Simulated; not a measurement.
Species: disilene, Si₂H₄ (charge 0, singlet). SMILES: [SiH2]=[SiH2]
Geometry: optimised at B3LYP-D3(BJ)/def2-TZVP.

Wanted: atomisation energy (electronic, to ground-state atoms), in eV. Correlated levels leave the core frozen unless marked. Open shells are spin-unrestricted. Spin-orbit coupling is left out. Non-relativistic. The coupled-cluster limit lacks core correlation, which all-electron functionals hold. CBS marks a two-point X^-3 extrapolation of the correlation energy; Hartree-Fock from the larger set.

| level | program | atomisation energy (eV) |
|---|---|---|
| HF/cc-pV(Q+d)Z | unnamed code | 11.78 |
| revPBE-D4/def2-TZVPD | unnamed code + dftd4 | 15.84 |
| BHLYP/def2-TZVPD | unnamed code | 15.75 |
| SCS-MP2/6-31G* | unnamed code | 13.72 |

Predict the CCSD(T)/CBS(cc-pV(T+d)Z,cc-pV(Q+d)Z) result.

16.25 eV
